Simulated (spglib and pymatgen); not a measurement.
An unreduced description of a crystal follows.

```
CELL_PARAMETERS angstrom
      5.99870     2.99935     2.99935
      2.99935     2.99935     0.00000
      2.99935     5.99870     2.99935
ATOMIC_POSITIONS crystal
  Al 0.39055 0.86514 0.19767
  Be 0.26141 0.99428 0.57405
  Be 0.76693 0.99428 0.06853
  Be 0.76693 0.48876 0.57405
  Be 0.76693 0.98324 0.57405
  Ni 0.14055 0.11514 0.94767
```

Q: What is the symmetry of this crystal? Give space group, standard cell and sites.

A: Cubic, point group -43m, Pearson symbol cF24; the primitive cell holds 6 atoms. Sites, in one of the equivalent choices of origin:

Space group F-43m (No. 216); a = b = c = 5.9987 Å, α = β = γ = 90.00°

```tsv
atom	site	symmetry	x	y	z
Be	16e	.3m	0.3736	0.3736	0.3736
Al	4d	-43m	0.7500	0.7500	0.7500
Ni	4a	-43m	0.0000	0.0000	0.0000
```

Structure: Materials Project mp-1227279, relaxed with DFT. Analysis: spglib and pymatgen, 0.01 Å.
